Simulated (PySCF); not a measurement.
Constitutional and geometric isomers with formula C2H3NO2. Isolated molecules, 0 K electronic values unless said otherwise. One relaxed conformer stands for each flexible species; it need not be the lowest. Strings in code marks are SMILES.

These are PySCF 2.14.0 with PBE-D3(BJ)/def2-TZVP // PBE0-D4/def2-TZVP values and carry that method's errors. Excitations are Tamm–Dancoff values on a coarser integration grid. The basis has no diffuse functions, so Rydberg states are missing or too high.

```
species                                                      HOMO–LUMO gap (eV)  S1–T1 gap (TDA) (eV)  T1 excitation (TDA) (eV)  S1 oscillator strength  LUMO (eV)
-----------------------------------------------------------  ------------------  --------------------  ------------------------  ----------------------  ---------
`NC(O)=C=O`                                                                2.77                  0.48                      2.47                   0.001      -2.10
`O=CNC=O` (O–C–N–C torsion 0°, C–N–C–O torsion 0°)                         3.66                   ___                      3.41                   0.001        ___
`C(O/C=N/[H])=O` (N–C–O–C torsion 180°, C–O–C–O torsion 0°)                4.53                  0.47                      4.26                   0.000        ___
`C=NC(=O)O` (C–N–C–O torsion 65°, O–C–O–H torsion 0°)                       ___                   ___                      3.56                   0.002      -2.55
`N#COCO`                                                                   6.65                   ___                      6.44                   0.014        ___
`O=C/N=C/O` (O–C–N–C torsion 34°, N–C–O–H torsion 2°)                      3.66                  0.40                      3.43                   0.001      -2.49
```

### Question
Complete the blanks.

### Answer

- `O=CNC=O` (O–C–N–C torsion 0°, C–N–C–O torsion 0°), S1–T1 gap (TDA) (eV): 0.41
- `O=CNC=O` (O–C–N–C torsion 0°, C–N–C–O torsion 0°), LUMO (eV): -2.40
- `C(O/C=N/[H])=O` (N–C–O–C torsion 180°, C–O–C–O torsion 0°), LUMO (eV): -2.24
- `C=NC(=O)O` (C–N–C–O torsion 65°, O–C–O–H torsion 0°), HOMO–LUMO gap (eV): 3.85
- `C=NC(=O)O` (C–N–C–O torsion 65°, O–C–O–H torsion 0°), S1–T1 gap (TDA) (eV): 0.51
- `N#COCO`, S1–T1 gap (TDA) (eV): 0.29
- `N#COCO`, LUMO (eV): -0.63
